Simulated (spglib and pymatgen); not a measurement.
Simulated powder pattern, Cu Kα, λ = 1.54184 Å (kinematic, ideal powder, no thermal factors, no anomalous dispersion; the 14 strongest lines at most, above 1 %, up to 2θ = 90°):

| 2θ (°) | I/Imax (%) |
|---|---|
| 13.86 | 34 |
| 21.17 | 59 |
| 24.13 | 32 |
| 27.94 | 24 |
| 32.15 | 23 |
| 32.31 | 100 |
| 40.60 | 18 |
| 40.73 | 30 |
| 43.10 | 15 |
| 49.43 | 19 |
| 57.42 | 19 |
| 60.19 | 21 |
| 60.29 | 16 |
| 81.61 | 13 |

**Question.** Pick the candidate that matches the pattern.
A. Ca3Tl, P6₃/mmc (No. 194), a = b = 7.3758 Å, c = 5.5687 Å, α = β = 90.00°, γ = 120.00°
B. CaO, Fm-3m (No. 225), a = b = c = 4.8071 Å, α = β = γ = 90.00°
C. CaS, Fm-3m (No. 225), a = b = c = 5.7047 Å, α = β = γ = 90.00°
D. TlBr, Pm-3m (No. 221), a = b = c = 3.9999 Å, α = β = γ = 90.00°

**Answer.** A, Ca3Tl, P6₃/mmc (No. 194), a = b = 7.3758 Å, c = 5.5687 Å, α = β = 90.00°, γ = 120.00°

Other candidates: CaS, DFT-relaxed, Materials Project mp-1672; CaO, DFT-relaxed, Materials Project mp-2605; TlBr, DFT-relaxed, Materials Project mp-22875.

Coordinates from mp-984744 of the Materials Project (computed, not measured). (spglib and pymatgen; tolerance 0.01 Å.)
